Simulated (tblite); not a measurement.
AlF, triplet, geometry from GFN2-xTB (such geometries of metal compounds can be far from the true shape) (the spin is typed, not shown lowest); GFN1-xTB (tblite).

The tblite input:
```
$ tblite run mol.xyz --method gfn1 --charge 0 --spin 2 --grad --json tblite.json --no-restart

# file mol.xyz
2

Al    -0.00000000    -0.00000000    -0.68863415
F      0.00000000     0.00000000     0.99469377
```

Question: What does tblite print? Leave out banner, timings and long lists.

Answer: 
```
xTB calculator
 | screened Coulomb repulsion
 | Coulomb electrostatics
 |  * isotropic Klopman-Ohno-Mataga-Nishimoto electrostatics
 |  * onsite third-order electrostatics
 | DFT-D3(BJ) dispersion correction

halogen bonding energy    0.0000000000000E+00 Eh
repulsion energy          6.1551500273565E-03 Eh
dispersion energy        -1.6571268695254E-04 Eh
number of electrons       1.0000000000000E+01 e
integral cutoff           4.0000000000000E+01 bohr

------------------------------------------------------------
  cycle        total energy    energy error   density error
------------------------------------------------------------
      1     -6.145017013636  -6.1510065E+00   5.8352868E-01
      2     -6.198174306724  -5.3157293E-02   2.4527933E-01
      3     -6.198063965944   1.1034078E-04   8.1990205E-02
      4     -6.197819969527   2.4399642E-04   3.6603485E-02
      5     -6.198446117294  -6.2614777E-04   2.6624388E-03
      6     -6.198449583386  -3.4660921E-06   7.5968679E-06
      7     -6.198449582178   1.2083756E-09   5.1902175E-05
      8     -6.198449583388  -1.2101733E-09   8.5486661E-07
------------------------------------------------------------

electronic energy        -6.2044390207286E+00 Eh
total energy             -6.1984495833882E+00 Eh

Post processing:
 | Mayer-Wiberg bond orders

[Info] Tight-binding results written to 'tblite.txt'
[Info] JSON dump of results written to 'tblite.json'
```
